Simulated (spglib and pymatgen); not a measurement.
# CsZn4(BO3)3 structure problem

Space group P2/c (No. 13); a = 7.0051 Å, b = 5.0720 Å, c = 13.1755 Å, α = 90.00°, β = 93.42°, γ = 90.00°

| atom | site | symmetry | x | y | z |
|---|---|---|---|---|---|
| Cs | 2e | 2 | 0.0000 | 0.2654 | 0.2500 |
| Zn | 4g | 1 | 0.2106 | 0.1691 | 0.5606 |
| Zn | 4g | 1 | 0.4885 | 0.3530 | 0.1257 |
| B | 2f | 2 | 0.5000 | 0.1525 | 0.7500 |
| B | 4g | 1 | 0.1927 | 0.6553 | 0.4580 |
| O | 4g | 1 | 0.2774 | 0.2001 | 0.0392 |
| O | 2f | 2 | 0.5000 | 0.1234 | 0.2500 |
| O | 4g | 1 | 0.2710 | 0.4016 | 0.4423 |
| O | 4g | 1 | 0.4060 | 0.7100 | 0.1710 |
| O | 4g | 1 | 0.0431 | 0.7478 | 0.3986 |

Question: List the strongest reflections for Cu Kα radiation (λ = 1.54184 Å).

Answer: Simulated powder pattern, Cu Kα, λ = 1.54184 Å (kinematic, ideal powder, no thermal factors, no anomalous dispersion; the 30 strongest lines at most, above 1 %, up to 2θ = 90°):

```csv
2θ (°),d (Å),I/Imax (%),hkl
18.75,4.732,62,(011)
19.07,4.654,40,(102)
21.65,4.106,16,(110)
22.46,3.959,32,(-1 1 1)
25.17,3.539,20,(-1 1 2)
25.48,3.496,17,(200)
26.88,3.317,46,(013)
28.18,3.166,81,(-2 0 2)
29.28,3.051,87,(-1 1 3)
29.32,3.046,69,(-1 0 4)
29.65,3.013,52,(202)
30.34,2.946,100,(113)
31.07,2.879,16,(210)
31.49,2.841,67,(-2 1 1)
32.16,2.784,33,(211)
35.39,2.536,42,(020)
35.57,2.524,42,(114)
36.07,2.490,16,(021)
41.12,2.195,19,(023)
41.18,2.192,16,(006)
41.41,2.180,16,(115)
44.02,2.057,16,(106)
45.84,1.979,17,(-2 2 2)
46.60,1.949,26,(-1 2 4)+(-3 1 3)
49.25,1.850,19,(304)
52.33,1.748,21,(400)
54.10,1.695,38,(-3 1 5)
56.51,1.629,18,(411)
60.81,1.523,15,(-2 0 8)
63.66,1.462,19,(134)
```

The structure is the DFT-relaxed one (GGA, GGA+U or r2SCAN) of Materials Project entry mp-1019723. By spglib and pymatgen, symprec 0.01 Å.
